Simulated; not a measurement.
# Lu2CCl2 (layers cut from the bulk crystal): the G0W0 gap against the k mesh

Wanted: mesh convergence of the gap correction in Lu2CCl2 (layers cut from the bulk crystal).

Method: G0W0 on PBEsol, plane waves, PAW.

In doubt: one-shot GW on d or f shells is unsure, so the values of those runs are not to be relied on.

## 1. Set-up

The cell holds 5 atoms: 2 Cl, 2 Lu and 1 C. Cell: a = 3.531 Å, b = 3.531 Å, c = 35.200 Å, α = 90.0°, β = 90.0°, γ = 120.0°. It derives from Lu2CCl2. Vacuum lies along c.

The structure was relaxed with PBEsol-D3(BJ). The runs that relaxed it are not among those shown. Spin-orbit coupling is left out unless a step names it. The default PAW set here is soft_2. Its files were made with PBE. The Coulomb interaction is cut off across the vacuum.

## 2. The 3×3×1 mesh

Now the one-shot GW correction: screening in the RPA, then the self-energy of the levels asked for.

input.yaml

```yaml
crystal:
  lattice:
    - [3.5308224587, 0.0, 0.0]
    - [-1.7654112294, 3.0577819455, 0.0]
    - [0.0, 0.0, 35.2]
  atoms:
    - { symbol: Cl, position: [0.2762067727, 0.7237932273, 0.4147911811] }
    - { symbol: Lu, position: [0.9428734393, 0.0571265607, 0.4635571155] }
    - { symbol: C, position: [0.609540106, 0.390459894, 0.5] }
    - { symbol: Lu, position: [0.2762067727, 0.7237932273, 0.5364428845] }
    - { symbol: Cl, position: [0.9428734393, 0.0571265607, 0.5852088189] }
  periodic: [true, true, false]
kpoints:
  mp_grid: { grid: [3, 3, 1] }
hamiltonian:
  xc: pbesol
scf:
  occupations: { method: fixed }
gw:
  n_empty_bands: 210
  ecut_chi: 39.0
  qp_bands: [v2, c2]
  qp_kpoints: band_edges
  screening: { model: contour_deformation }
```

Command:

```
dft run input.yaml --threads 4 --pin off --max-ram 17510MiB --backend cpu --events-out ev --progress --plain --runs-dir out
```

Numbers of over 12 decimals in the logs are rounded to 6 here.

What it wrote:

```text
Engine: dft, aarch64-unknown-linux-gnu
Pseudopotentials: kind: paw
Pseudopotential: Cl, paw, valence charge 7, recommended cutoff 420 eV (normal), Cl.paw
Pseudopotential: Lu, paw, valence charge 25, recommended cutoff 420 eV (normal), Lu.paw
Pseudopotential: C, paw, valence charge 4, recommended cutoff 420 eV (normal), C.paw
Functional definition: PBEsol
  exchange = pbesol_x
  correlation = pbesol_c
Crystal: 5 atoms, lattice volume = 380.036 Å³
Basis set: ecut = 420 eV, 7383 PW (Γ)
Bands: 41, of which v1, the nominal top of the filled ones, is band 34 counted from 1 (33 counted from 0)
Symmetry: 12 space group operations
Space group: P-3m1 (ITA 164), of the structure as read, at distance tolerance 7.2e-5 Å
k-points: 3 of 9
Non-local potential: Cl, projectors of the file, l = 0: 2, l = 1: 2, l = 2: 2
Non-local potential: Lu, projectors of the file, l = 0: 3, l = 1: 2, l = 2: 2, l = 3: 3
Non-local potential: C, projectors of the file, l = 0: 2, l = 1: 2, l = 2: 1
PAW form: soft (Blöchl's): semilocal exchange-correlation on the pseudo side does not see the compensation charge
PAW frozen core: Cl, regenerated for the run's functional, and the local potential with it (the file was generated under x = pbe(κ = 0.804, μ = 0.219515), c = pbe(β = 0.066725))
PAW frozen core: Lu, regenerated for the run's functional, and the local potential with it (the file was generated under x = pbe(κ = 0.804, μ = 0.219515), c = pbe(β = 0.066725))
PAW frozen core: C, regenerated for the run's functional, and the local potential with it (the file was generated under x = pbe(κ = 0.804, μ = 0.219515), c = pbe(β = 0.066725))
PAW one-centre angular grid: Cl, 110 points (default); XC on 64 Gauss nodes
PAW one-centre angular grid: Lu, 590 points (default); XC on 64 Gauss nodes
PAW one-centre angular grid: C, 110 points (default); XC on 64 Gauss nodes
Initial density: superposition of atomic densities (neutral atoms: chi_scale 0, normalization atom), corrected by the library's trained network
Initial wavefunctions: pseudopotential atomic-orbital guess
Functional: x = pbesol(κ = 0.804, μ = 0.123457), c = pbesol(β = 0.046)
SCF iter   1: F=—  HF=-31598.898396 eV  |F-HF|=—  |Δ(HF+E_count)|=         —  Δρ=1.94e-3  dr2=2.39e-2  ethr=1.77e-3  ⟨swp⟩=7.7  Hψ=679  notcnv=0  defer=12
preconditioner: auto → Resta (q_TF=auto, 2.048 Å⁻¹)  ε∞=2.3  [insulator: Δε(μ)=1.129 eV  Ē_g=13.147 eV  n_scr=22 (ndim 8)  ℏωp=15.2 eV  f_vac=0.743  ε∞_Penn≈2.3  vacuum switching on, ρ_ref=1.3e-2 e/Å³]
SCF iter   2: F=—  HF=-31598.895122 eV  |F-HF|=—  |Δ(HF+E_count)|=   3.27e-3  Δρ=8.46e-4  dr2=1.93e-3  ethr=3.52e-5  ⟨swp⟩=3.7  Hψ=332  notcnv=0  defer=14
SCF iter   3: F=—  HF=-31598.895166 eV  |F-HF|=—  |Δ(HF+E_count)|=   4.43e-5  Δρ=3.80e-4  dr2=4.34e-4  ethr=2.84e-6  ⟨swp⟩=4.0  Hψ=304  notcnv=0  defer=14
SCF iter   4: F=—  HF=-31598.895240 eV  |F-HF|=—  |Δ(HF+E_count)|=   7.38e-5  Δρ=1.55e-4  dr2=7.34e-5  ethr=6.39e-7  ⟨swp⟩=3.3  Hψ=282  notcnv=0  defer=14
SCF iter   5: F=—  HF=-31598.895229 eV  |F-HF|=—  |Δ(HF+E_count)|=   1.06e-5  Δρ=5.42e-5  dr2=9.02e-6  ethr=1.08e-7  ⟨swp⟩=3.7  Hψ=297  notcnv=0  defer=14
SCF iter   6: F=—  HF=-31598.895226 eV  |F-HF|=—  |Δ(HF+E_count)|=   3.38e-6  Δρ=1.92e-5  dr2=1.34e-6  ethr=1.33e-8  ⟨swp⟩=4.0  Hψ=321  notcnv=0  defer=14
SCF iter   7: F=—  HF=-31598.895226 eV  |F-HF|=—  |Δ(HF+E_count)|=   2.30e-7  Δρ=7.27e-6  dr2=1.60e-7  ethr=1.97e-9  ⟨swp⟩=2.7  Hψ=220  notcnv=0  defer=14
SCF iter   8: F=-31598.895226 eV  HF=-31598.895226 eV  |F-HF|=1.80e-8  |Δ(HF+E_count)|=   2.51e-7  Δρ=2.30e-6  dr2=1.38e-8  ethr=1.47e-10  ⟨swp⟩=20.7  Hψ=838  notcnv=0
SCF 1 converged in 8 iterations: F = -31598.895226 eV  dr2 = 1.38e-8
[...]
NSCF: frozen V_eff on 3 k-points
G₀W₀ screening: q 1/3
[... further progress lines ...]
NSCF: frozen V_eff on 1 k-points
SCF converged after 8 iterations
Free energy (F): -31598.895226 eV
Harris-Foulkes:  -31598.895226 eV  (|F-HF|=1.80e-8)
Internal energy: -31598.895226 eV  (E = F + TS)
E sigma→0 (E₀):  -31598.895226 eV
Fermi energy:    -5.587823 eV
--- Per-component energies (eV) ---
  E_band       = -1130.848567
  E_kinetic    = 1256.607918
  E_local      = -274363.893259  (includes V_loc(G=0)·N_el)
  E_nonlocal   = 1246.456263
  E_hartree    = 135427.892286
  E_xc         = -697.044735
  E_vxc        = -822.954413  (∫ρ·V_xc dr)
  E_paw        = -15889.233096  (= ΣΔE_a)
  E_vpaw       = 697.138453  (= ΣTr[D̂ρ^β])
  E_aug_tail   = 0.000247  (compensation charges beyond the density's cutoff)
  E_ewald      = 121417.756850
  E_core_change = 2.562300  (= ΣΔE_core)
  E_smearing   = -0.000000  (= −TS)
  E_closure    = 0.000000  (closes the sum)
  Σ components = -31598.895226   (vs F -31598.895226, Δ=0.00e0)
--- Band table (eV) ---
  k-point 0: bands = [... 30 lower, -8.1985, -6.7742, -5.5878, -5.5878, -2.4108, -2.4108, -2.2325, -1.4673 (-1.4673°), ... 3 higher]
  k-point 1: bands = [... 30 lower, -8.5114, -7.0373, -6.4567, -5.7440, -4.4520, -1.3261, -0.9356, -0.3632, ... 3 higher]
  k-point 2: bands = [... 30 lower, -8.8791, -7.0995, -7.0995, -6.0969, -2.0507, -1.6086, -1.6086, -0.1209, ... 3 higher]
  ° read free of the cell's end (the report's vacuum.weakly_bound_levels)
--- G₀W₀: contour deformation, 7 samples at zero and on the imaginary axis and 1 off it, 9 q-points, 210 empty bands' worth ---
  eigenvalues of the whole cell's RPA ε∞ on this k-mesh (on a slab, of 1 + 4πα/V) = 1.1930, 6.6261, 6.6261; static W/v taken at q = 0 is 0.335321
  bands read: the sum over 244 bands ends inside a degenerate multiplet in 1 slot, whose members it reads at an even weight; the widest, k=0: bands 244 to 245 (counted from 1) at 1/2 each
  gw.qp_kpoints: band_edges: 3 of 3 stored k-points solved, in 1 pass; an edge of the gap read off the rows below is read off those points alone
    ik  band        ε_KS         Σx   Σc(E_QP)       V_xc       Z   E_QP_lin       E_QP  E_QP is
     0    33     -5.5878   -20.8438     2.7878   -18.0639  0.6790    -5.5799    -5.5799  root
     0    34     -5.5878   -20.8438     2.7878   -18.0639  0.6790    -5.5799    -5.5799  root
     0    35     -2.4108    -9.1284    -4.7188   -14.6114  0.7225    -1.5634    -1.6466  root
     0    36     -2.4108    -9.1284    -4.7188   -14.6114  0.7225    -1.5634    -1.6466  root
     1    33     -6.4567   -18.8341     2.7289   -16.1187  0.6693    -6.4433    -6.4432  root
     1    34     -5.7440   -20.1261     2.8662   -17.2987  0.6754    -5.7053    -5.7051  root
     1    35     -4.4520    -8.9492    -3.9413   -13.4056  0.6980    -3.9153    -3.9369  root
     1    36     -1.3261    -8.7897    -4.4328   -13.8725  0.7061    -0.6335    -0.6761  root
     2    33     -7.0995   -18.7280     3.0271   -15.6988  0.6651    -7.1015    -7.1015  root
     2    34     -6.0969   -18.5089     2.7227   -15.8703  0.6716    -6.0134    -6.0129  root
     2    35     -2.0507    -9.5286    -4.4557   -14.6398  0.6957    -1.3522    -1.3952  root
     2    36     -1.6086   -10.0271    -4.5044   -15.2529  0.6923    -0.8354    -0.8872  root
```

Wall time 16 s (4 threads of Arm Neoverse V2, shared host); peak memory 1.2 GiB.

Numbers from this step:

```
bands summed                                 : 244
plane waves in the screening matrix          : 197
q-points in the mesh                         : 9
G0W0 gap on the mesh                         : 1.643 eV
k of the valence top                         : 0, 0, 0
k of the conduction bottom                   : 0, 0.3333, 0
starting gap on the mesh                     : 1.136 eV
Z at the valence top                         : 0.6790
Z at the conduction bottom                   : 0.6980
least direct G0W0 gap on the computed points : 1.768 eV
```

The gap on the mesh goes from 1.14 eV to 1.64 eV, a correction of +0.51 eV. Between the two edge states, bare exchange in place of the xc potential would open the gap by 7.24 eV, and correlation takes back 6.73 eV.

## 3. The 6×6×1 mesh

Only the mesh changes. It samples the long-range screening, which converges on its own terms.

input.yaml, as its differences from that of step 2:

```diff
@@ -13,3 +13,3 @@
 kpoints:
-  mp_grid: { grid: [3, 3, 1] }
+  mp_grid: { grid: [6, 6, 1] }
 hamiltonian:
```

What it wrote:

```text
[...]
Crystal: 5 atoms, lattice volume = 380.036 Å³
Basis set: ecut = 420 eV, 7383 PW (Γ)
Bands: 41, of which v1, the nominal top of the filled ones, is band 34 counted from 1 (33 counted from 0)
[... 1 set-up line left out ...]
[...]
k-points: 7 of 36
[...]
SCF iter   1: F=—  HF=-31599.138015 eV  |F-HF|=—  |Δ(HF+E_count)|=         —  Δρ=2.84e-3  dr2=5.01e-2  ethr=1.77e-3  ⟨swp⟩=7.4  Hψ=1518  notcnv=0  defer=32
[...]
SCF iter   8: F=-31599.126801 eV  HF=-31599.126801 eV  |F-HF|=1.61e-8  |Δ(HF+E_count)|=   3.08e-7  Δρ=2.17e-6  dr2=1.15e-8  ethr=1.47e-10  ⟨swp⟩=20.3  Hψ=1850  notcnv=0
SCF 1 converged in 8 iterations: F = -31599.126801 eV  dr2 = 1.15e-8
[...]
NSCF: frozen V_eff on 7 k-points
G₀W₀ screening: q 1/7
[... further progress lines ...]
SCF converged after 8 iterations
Free energy (F): -31599.126801 eV
[...]
Internal energy: -31599.126801 eV  (E = F + TS)
[...]
2    34     -5.7854   -19.9171     2.4970   -17.3635  0.6682    -5.8423    -5.8420  root
     2    35     -4.4352    -9.1553    -3.6473   -13.4175  0.6956    -3.7497    -3.8202  root
     2    36     -1.3221    -8.8012    -4.3731   -13.8700  0.6873    -0.5261    -0.6265  root ?
[...]
3    36     -1.2350    -8.6505    -4.3431   -13.7692  0.6934    -0.3366    -0.4594  root ?
[...]
4    36     -2.6509    -9.5660    -4.2704   -14.5276  0.6815    -1.8548    -1.9597  root ?
[...]
5    34     -6.2580   -18.3117     2.5863   -15.6551  0.6613    -6.3288    -6.3283  root
     5    35     -3.6471   -10.2776    -3.6234   -14.5307  0.6800    -2.9428    -3.0174  root
     5    36     -1.5800    -9.6359    -4.5340   -14.8918  0.6816    -0.7439    -0.8580  root ?
     6    33     -7.1246   -18.8728     3.0061   -15.7728  0.6320    -7.2194    -7.2185  root
     6    34     -6.1316   -18.6061     2.6143   -15.9201  0.6631    -6.2038    -6.2033  root
     6    35     -2.0393    -9.4559    -4.4739   -14.6389  0.6822    -1.2272    -1.3302  root ?
     6    36     -1.6064    -9.9733    -4.5492   -15.2503  0.6911    -0.7371    -0.8787  root ?
[key lines of the parts left out:]
Fermi energy:    -5.629053 eV
```

It took 76 s on 4 threads; peak memory 1.6 GiB; 4.9 min of CPU time.

Numbers from this step:

```yaml
bands_summed: 244
plane_waves_in_the_screening_matrix: 197
q_points_in_the_mesh: 36
g0w0_gap_on_the_mesh: 1.481 eV
k_of_the_valence_top: 0, 0, 0
k_of_the_conduction_bottom: 0, -0.5, 0
starting_gap_on_the_mesh: 0.7531 eV
z_at_the_valence_top: 0.6729
z_at_the_conduction_bottom: 0.6979
least_direct_g0w0_gap_on_the_computed_points: 1.538 eV
```

Against the run with 3×3×1 mesh, 210 empty bands, screening to 39 eV, the gap moves by −0.16 eV, while the start moved by −0.38 eV. A band edge is found at another k point on this mesh.

## 4. The 9×9×1 mesh

input.yaml, as its differences from that of step 3:

```diff
@@ -13,3 +13,3 @@
 kpoints:
-  mp_grid: { grid: [6, 6, 1] }
+  mp_grid: { grid: [9, 9, 1] }
 hamiltonian:
```

What it wrote:

```text
[...]
Crystal: 5 atoms, lattice volume = 380.036 Å³
Basis set: ecut = 420 eV, 7383 PW (Γ)
Bands: 41, of which v1, the nominal top of the filled ones, is band 34 counted from 1 (33 counted from 0)
[... 1 set-up line left out ...]
[...]
k-points: 12 of 81
[...]
10    36     -1.7029    -9.7406    -4.4535   -14.9824  0.7131    -0.7967    -0.9145  root ?
    11    33     -7.1317   -18.8900     2.9813   -15.7839  0.6375    -7.2580    -7.2566  root
    11    34     -6.1389   -18.6204     2.5730   -15.9275  0.6765    -6.2601    -6.2588  root
    11    35     -2.0393    -9.4499    -4.4046   -14.6396  0.6766    -1.1880    -1.2542  root ?
    11    36     -1.6087    -9.9682    -4.4807   -15.2504  0.7117    -0.6983    -0.8073  root ?
[key lines of the parts left out:]
SCF converged after 8 iterations
Free energy (F): -31599.138754 eV
Fermi energy:    -5.637422 eV
```

It took 3.6 min on 4 threads; peak memory 1.6 GiB.

Numbers from this step:

| Quantity | Value |
| --- | --- |
| bands summed | 244 |
| plane waves in the screening matrix | 197 |
| G0W0 gap on the mesh | 1.649 eV |
| k of the valence top | 0, 0, 0 |
| k of the conduction bottom | 0, 0.4444, 0 |
| starting gap on the mesh | 0.8127 eV |
| least direct G0W0 gap on the computed points | 1.699 eV |

Against the run with 6×6×1 mesh, 210 empty bands, screening to 39 eV, the gap moves by +0.17 eV, while the start moved by +0.06 eV. A band edge is found at another k point on this mesh.

## 5. The meshes together

Times are wall times on 4 threads of Arm Neoverse V2, shared host, good to a factor of about two.

```tsv
mesh	points	irreducible	start (eV)	G0W0 (eV)	shift (eV)	mean of 1 + 4πα/V (set by the cell height)	time
3×3×1	9	3	1.136	1.643	+0.507	4.82	16 s
6×6×1	36	7	0.753	1.481	+0.728	3.74	76 s
9×9×1	81	12	0.813	1.649	+0.836	3.09	3.6 min
```

## 6. What came out

```json
{
  "3×3×1": "1.643 eV (shift +0.507)",
  "6×6×1": "1.481 eV (shift +0.728)",
  "9×9×1": "1.649 eV (shift +0.836)",
  "settings": "PBEsol start, 210 empty bands, 39 eV"
}
```

The shift is +0.51 eV on 3×3×1 and +0.84 eV on 9×9×1. On 9×9×1 the edges lie at Γ and (0.000, 0.444, 0.000), on 6×6×1 at Γ and (0.000, 0.500, 0.000), so these two shifts belong to different pairs of states. The mean of 1 + 4πα/V (set by the cell height) ranges from 3.09 to 4.82 and ends at 3.09; the coarsest mesh overstates it. The starting gap changes too, by 0.38 eV, since the meshes hold different points and converge the density differently. From 9 to 81 points the time grows 13-fold. Bands and cutoff are modest here, so the values stand off the basis limit. Mesh or cutoff lie under what a gap needs, so these runs test behaviour and cost; their gaps are not to be quoted. The mesh in the plane is coarse for a sheet; gap and any exciton binding can still move on denser ones. The many-body steps are scalar-relativistic: spin-orbit coupling is not in them.

[Paths, hosts, dates, memory and timing lines, banners, echoed tables and standing remarks are left out of the program output.]

[Logs are printed without paths, hosts, clocks, repeated set-up lines and the standing remarks that a program may print on its own settings, such as how far it seeks lower states.]

[Runs of the session that timed out or met a known fault of the program may be left out.]

[Cells called generated may have been cut or substituted from an entry of the Crystallography Open Database or the Materials Project.]

[Hosts, paths, dates, database ids (printed as entryN), source tags and the programs' standing remarks are cut or masked in the printed files.]
